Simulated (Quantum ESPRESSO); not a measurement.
Output of a Quantum ESPRESSO run (abridged):

```
     Message from routine setup:
     using ibrav=0 with symmetry is DISCOURAGED, use correct ibrav instead
     G-vector sticks info
     --------------------
     sticks:   dense  smooth     PW     G-vecs:    dense   smooth      PW
     Sum        2461    2461    799                48693    48693    8947

     bravais-lattice index     =            0
     lattice parameter (alat)  =      10.3112  a.u.
     unit-cell volume          =     459.7046 (a.u.)^3
     number of atoms/cell      =            6
     number of atomic types    =            2
     number of electrons       =        48.00
     number of Kohn-Sham states=           29
     kinetic-energy cutoff     =      85.0000  Ry
     charge density cutoff     =     340.0000  Ry
     scf convergence threshold =      1.0E-09
     mixing beta               =       0.3000
     number of iterations used =            8  plain     mixing
     Exchange-correlation= PBE
                           (   1   4   3   4   0   0   0)

     crystal axes: (cart. coord. in units of alat)
               a(1) = (  -0.346836   0.346836   0.871441 )
               a(2) = (   0.346836  -0.346836   0.871441 )
               a(3) = (   0.346836   0.346836  -0.871441 )

     reciprocal axes: (cart. coord. in units 2 pi/alat)
               b(1) = (  0.000000  1.441605  0.573762 )
               b(2) = (  1.441605  0.000000  0.573762 )
               b(3) = (  1.441605  1.441605  0.000000 )

     ./Ti.upf
     Pseudo is Norm-conserving + core correction, Zval = 12.0
     Using radial grid of 1586 points,  6 beta functions with:

     ./O.upf
     Pseudo is Norm-conserving + core correction, Zval =  6.0
     Using radial grid of  936 points,  5 beta functions with:

     atomic species   valence    mass     pseudopotential
     Ti               12.00    47.86700     Ti( 1.00)
     O                 6.00    15.99900     O ( 1.00)

     16 Sym. Ops., with inversion, found ( 8 have fractional translation)

   Cartesian axes

     site n.     atom                  positions (alat units)
         1        Ti     tau(   1) = (   0.0000000   0.3468355   0.4357207  )
         2        Ti     tau(   2) = (   0.0000000   0.0000000   0.0000000  )
         3        O      tau(   3) = (   0.0000000   0.3468355   0.0732011  )
         4        O      tau(   4) = (   0.0000000   0.0000000   1.3803633  )
         5        O      tau(   5) = (   0.0000000   0.0000000   0.3625197  )
         6        O      tau(   6) = (   0.0000000   0.3468355   0.7982404  )

     number of k points=    30  Fermi-Dirac smearing, width (Ry)=  0.0037
                       cart. coord. in units 2pi/alat
        k(    1) = (   0.0000000   0.0000000   0.0000000), wk =   0.0092593
        k(    2) = (   0.2402676   0.2402676   0.0000000), wk =   0.0370370
        k(    3) = (   0.4805352   0.4805352   0.0000000), wk =   0.0370370
   [... 27 lines left out ...]

     Dense  grid:    48693 G-vectors     FFT dimensions: (  64,  64,  64)

     Initial potential from superposition of free atoms

     starting charge      47.9968, renormalised to      48.0000

     Self-consistent Calculation

     iteration #  1     ecut=    85.00 Ry     beta= 0.30
     Davidson diagonalization with overlap
     ethr =  1.00E-02,  avg # of iterations =  2.0

     total energy              =    -369.87922432 Ry
     estimated scf accuracy    <       2.82370402 Ry

     iteration #  2     ecut=    85.00 Ry     beta= 0.30
     Davidson diagonalization with overlap
     ethr =  5.88E-03,  avg # of iterations =  2.0

     total energy              =    -370.33965661 Ry
     estimated scf accuracy    <       0.07591394 Ry

     iteration #  3     ecut=    85.00 Ry     beta= 0.30
     Davidson diagonalization with overlap
     ethr =  1.58E-04,  avg # of iterations =  5.8

     total energy              =    -370.40184178 Ry
     estimated scf accuracy    <       0.23287041 Ry

   [... 14 blocks of this kind left out ...]

     iteration # 18     ecut=    85.00 Ry     beta= 0.30
     Davidson diagonalization with overlap
     ethr =  7.41E-12,  avg # of iterations =  1.7

     total energy              =    -370.43486879 Ry
     estimated scf accuracy    <          1.6E-09 Ry

     iteration # 19     ecut=    85.00 Ry     beta= 0.30
     Davidson diagonalization with overlap
     ethr =  3.34E-12,  avg # of iterations =  4.6

     End of self-consistent calculation

          k = 0.0000 0.0000 0.0000 (  6083 PWs)   bands (ev):

   -48.9983 -48.9371 -25.4922 -25.2512 -25.2512 -25.1786 -25.1786 -25.0941
   -10.2635  -9.2448  -9.0983  -8.7586   3.3933   3.5103   3.5103   3.9262
     5.2657   5.2657   5.3106   6.5666   6.5718   6.5718   6.8691   6.8691
     9.4862  10.2343  11.3674  11.3674  11.3954

          k = 0.2403 0.2403 0.0000 (  6069 PWs)   bands (ev):

   -48.9931 -48.9401 -25.4893 -25.2979 -25.2668 -25.2054 -25.1775 -25.0873
   -10.0062  -9.0928  -8.9893  -8.6856   3.0484   3.2338   3.3349   3.9773
     4.8044   5.3119   5.4728   5.8168   5.9939   6.1726   6.6841   7.0756
    10.3347  10.4269  10.6305  11.0670  11.1048

   [... 28 blocks of this kind left out ...]

     the Fermi energy is     8.3935 ev

!    total energy              =    -370.43486879 Ry
     estimated scf accuracy    <          7.0E-11 Ry
     smearing contrib. (-TS)   =      -0.00000000 Ry
     internal energy E=F+TS    =    -370.43486879 Ry

     The total energy is F=E-TS. E is the sum of the following terms:
     one-electron contribution =    -158.83779591 Ry
     hartree contribution      =     100.89837040 Ry
     xc contribution           =     -68.35835429 Ry
     ewald contribution        =    -244.13708899 Ry

     convergence has been achieved in  19 iterations

     Forces acting on atoms (cartesian axes, Ry/au):

     atom    1 type  1   force =    -0.00000000    0.00000000   -0.00000000
     atom    2 type  1   force =     0.00000000   -0.00000000    0.00000000
     atom    3 type  2   force =    -0.00000000    0.00000000   -0.00406812
     atom    4 type  2   force =     0.00000000   -0.00000000   -0.00406812
     atom    5 type  2   force =     0.00000000    0.00000000    0.00406812
     atom    6 type  2   force =     0.00000000    0.00000000    0.00406812

     Total force =     0.008136     Total SCF correction =     0.000003

          total   stress  (Ry/bohr**3)                   (kbar)     P=       47.17
   0.00028410  -0.00000000   0.00000000           41.79       -0.00        0.00
  -0.00000000   0.00028410  -0.00000000           -0.00       41.79       -0.00
  -0.00000000  -0.00000000   0.00039369           -0.00       -0.00       57.91

   JOB DONE.
```

Problem. What input produced this log?

Solution. Other spellings and defaults could give the same log, and not every line can be read from it. The input that was run (DFT, PBE, plane waves, PseudoDojo standard norm-conserving (PBE) pseudopotentials):

```fortran
&CONTROL
  calculation = 'scf',
  prefix = 'tio2',
  outdir = './tmp',
  pseudo_dir = './',
  tprnfor = .true.,
  tstress = .true.,
/
&SYSTEM
  ibrav = 0,
  nat = 6,
  ntyp = 2,
  ecutwfc = 85,
  occupations = 'smearing',
  smearing = 'fd',
  degauss = 0.0036749,
/
&ELECTRONS
  conv_thr = 1.0d-9,
  mixing_beta = 0.3,
/
ATOMIC_SPECIES
Ti    47.8670  Ti.upf
O     15.9990  O.upf
ATOMIC_POSITIONS {alat}
Ti    0.00000000    0.34683553    0.43572073
Ti    0.00000000    0.00000000    0.00000000
O     0.00000000    0.34683553    0.07320108
O     0.00000000    0.00000000    1.38036328
O     0.00000000    0.00000000    0.36251965
O     0.00000000    0.34683553    0.79824038
K_POINTS {automatic}
6 6 6  0 0 0
CELL_PARAMETERS {bohr}
  -3.57630669     3.57630669     8.98564772
   3.57630669    -3.57630669     8.98564772
   3.57630669     3.57630669    -8.98564772
```

The starting cell has typed, rounded lattice constants, without a prior relaxation at this level. With a pressure of about 5 GPa the cell is away from its equilibrium volume at this level.
